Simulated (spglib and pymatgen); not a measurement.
Space group P4/nmm, origin choice 1 (No. 129); a = b = 4.392 Å, c = 9.788 Å, α = β = γ = 90.00°

```csv
atom,site,symmetry,x,y,z
Nd,2c,4mm,0.5000,0.0000,0.2578
Ni,2b,-4m2,0.5000,0.5000,0.5000
Sb,2a,-4m2,0.0000,0.0000,0.0000
Sb,2c,4mm,0.0000,0.5000,0.3711
```

**Question.** What layers does a cut along (001) meet, and what is the surface unit cell?

**Answer.** Surface mesh 4.392 Å × 4.392 Å, angle 90.0°, area 19.29 Å². The stacking repeats (up to a lateral shift) every 9.788 Å. Layers (atoms within 0.1 Å grouped), per mesh:

| layer | height (Å) | atoms | gap to next (Å) |
|---|---|---|---|
| 1 | 0.00 | Nd | 1.11 |
| 2 | 1.11 | Sb | 1.26 |
| 3 | 2.37 | Ni2 | 1.26 |
| 4 | 3.63 | Sb | 1.11 |
| 5 | 4.74 | Nd | 2.52 |
| 6 | 7.26 | Sb2 | 2.52 |

Structure: Materials Project mp-1078507, relaxed with DFT. By spglib and pymatgen, symprec 0.01 Å.
